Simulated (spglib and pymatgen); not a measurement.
```cif
data_B16Ir16Tb8
_chemical_formula_sum 'Tb8 B16 Ir16'
_space_group_name_H-M_alt 'Fddd :1'
_space_group_IT_number 70
_space_group_name_Hall 'F 2 2 -1d'
_cell_length_a 5.77239
_cell_length_b 9.30311
_cell_length_c 10.90828
_cell_angle_alpha 90.000
_cell_angle_beta 90.000
_cell_angle_gamma 90.000
loop_
_atom_site_label
_atom_site_type_symbol
_atom_site_symmetry_multiplicity
_atom_site_Wyckoff_symbol
_atom_site_fract_x
_atom_site_fract_y
_atom_site_fract_z
_atom_site_occupancy
Tb1 Tb 8 b 0.50000 0.50000 0.50000 1
B1 B 16 f 0.00000 0.18001 0.00000 1
Ir1 Ir 16 g 0.00000 0.00000 0.12706 1
```

Task: Which lines does a powder of this crystal give with Mo Kα radiation (λ = 0.71073 Å)?

Result: Simulated powder pattern, Mo Kα, λ = 0.71073 Å (kinematic, ideal powder, no thermal factors, no anomalous dispersion; the 30 strongest lines at most, above 1 %, up to 2θ = 45°):

| 2θ (°) | d (Å) | I/Imax (%) | hkl |
|---|---|---|---|
| 9.11 | 4.473 | 20 | (111) |
| 11.53 | 3.539 | 16 | (022) |
| 13.98 | 2.921 | 100 | (113) |
| 14.98 | 2.727 | 9.7 | (004) |
| 16.01 | 2.551 | 10 | (202) |
| 16.66 | 2.452 | 98 | (220) |
| 17.58 | 2.326 | 44 | (040) |
| 18.73 | 2.184 | 53 | (133) |
| 20.54 | 1.993 | 33 | (115) |
| 22.48 | 1.824 | 17 | (224) |
| 23.17 | 1.770 | 7.5 | (044) |
| 24.06 | 1.705 | 23 | (135) |
| 24.53 | 1.673 | 23 | (313) |
| 25.79 | 1.592 | 20 | (153) |
| 27.57 | 1.491 | 20 | (333)+(062) |
| 28.51 | 1.443 | 12 | (400) |
| 28.86 | 1.426 | 13 | (315) |
| 29.96 | 1.375 | 11 | (155) |
| 30.16 | 1.366 | 20 | (260) |
| 30.21 | 1.364 | 10 | (008) |
| 31.52 | 1.308 | 10 | (335) |
| 32.89 | 1.255 | 9.4 | (353) |
| 33.69 | 1.226 | 14 | (440) |
| 33.87 | 1.220 | 9.0 | (173) |
| 34.70 | 1.192 | 24 | (228) |
| 35.17 | 1.176 | 12 | (048) |
| 37.96 | 1.093 | 6.1 | (513) |
| 40.08 | 1.037 | 6.8 | (533)+(462) |
| 42.02 | 0.991 | 7.1 | (408) |
| 43.22 | 0.965 | 13 | (268) |

Coordinates from mp-1079255 of the Materials Project (computed, not measured). (spglib and pymatgen; tolerance 0.01 Å.)
